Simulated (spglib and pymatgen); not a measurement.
## YAlNi in P-62m

```cif
data_Al3Ni3Y3
_chemical_formula_sum 'Y3 Al3 Ni3'
_space_group_name_H-M_alt 'P-62m'
_space_group_IT_number 189
_space_group_name_Hall 'P -6 -2'
_cell_length_a 6.93797
_cell_length_b 6.93797
_cell_length_c 3.88789
_cell_angle_alpha 90.000
_cell_angle_beta 90.000
_cell_angle_gamma 120.000
loop_
_atom_site_label
_atom_site_type_symbol
_atom_site_symmetry_multiplicity
_atom_site_Wyckoff_symbol
_atom_site_fract_x
_atom_site_fract_y
_atom_site_fract_z
_atom_site_occupancy
Y1 Y 3 f 0.00000 0.58304 0.00000 1
Al1 Al 3 g 0.76746 0.76746 0.50000 1
Ni1 Ni 2 d 0.33333 0.66667 0.50000 1
Ni2 Ni 1 a 0.00000 0.00000 0.00000 1
```

### Question
Do the factor-group analysis of the Γ-point phonons.

### Answer
Point group -6m2, 9 atoms in the primitive cell, 27 modes. Γ = 2A1' + 2A2' + 7E' + A1'' + 4A2'' + 2E''. Acoustic: E' + A2''. IR active: 6E' + 3A2''. Raman active: 2A1' + 6E' + 2E''. Silent: 2A2' + A1''. (Labels as in phonopy's character tables, standard setting.)

### Question
State what symmetry allows for the dielectric, piezoelectric and elastic tensors.

### Answer
| Property | Value |
|---|---|
| Point group | -6m2 |
| Centre of inversion | no |
| Chiral (Sohncke) group | no |
| Spontaneous polarisation | forbidden |
| Dielectric tensor | 2 independent; non-zero ε11, ε22, ε33 |
| Piezoelectric tensor | 1 independent; non-zero d11, d12, d26 |
| Elastic tensor | 5 independent; non-zero C11, C12, C13, C22, C23, C33, C44, C55, C66 |

(Cartesian frame: a along x, b in the xy plane; Voigt indices.)

Structure: Materials Project mp-13095, relaxed with DFT. By spglib and pymatgen, symprec 0.01 Å.
